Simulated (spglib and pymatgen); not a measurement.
## Cr2Se3 in P-31c

Space group P-31c (No. 163); a = b = 6.3364 Å, c = 11.7732 Å, α = β = 90.00°, γ = 120.00°

```tsv
atom	site	symmetry	x	y	z
Cr	2c	3.2	0.3333	0.6667	0.2500
Cr	2b	-3..	0.0000	0.0000	0.0000
Cr	4f	3..	0.6667	0.3333	0.0134
Se	12i	1	0.0158	0.3415	0.1192
```

Task: Generate every atomic position in the conventional cell.

Result: 20 atoms, in fractional coordinates:

| atom | x | y | z |
|---|---|---|---|
| Cr | 0.3333 | 0.6667 | 0.2500 |
| Cr | 0.6667 | 0.3333 | 0.7500 |
| Cr | 0.0000 | 0.0000 | 0.0000 |
| Cr | 0.0000 | 0.0000 | 0.5000 |
| Cr | 0.3333 | 0.6667 | 0.5134 |
| Cr | 0.3333 | 0.6667 | 0.9866 |
| Cr | 0.6667 | 0.3333 | 0.0134 |
| Cr | 0.6667 | 0.3333 | 0.4866 |
| Se | 0.0158 | 0.3415 | 0.1192 |
| Se | 0.0158 | 0.6743 | 0.3808 |
| Se | 0.3257 | 0.3415 | 0.3808 |
| Se | 0.3257 | 0.9842 | 0.1192 |
| Se | 0.3415 | 0.0158 | 0.6192 |
| Se | 0.3415 | 0.3257 | 0.8808 |
| Se | 0.6585 | 0.6743 | 0.1192 |
| Se | 0.6585 | 0.9842 | 0.3808 |
| Se | 0.6743 | 0.0158 | 0.8808 |
| Se | 0.6743 | 0.6585 | 0.6192 |
| Se | 0.9842 | 0.3257 | 0.6192 |
| Se | 0.9842 | 0.6585 | 0.8808 |

Structure: Materials Project mp-1189023, relaxed with DFT. (spglib and pymatgen; tolerance 0.01 Å.)
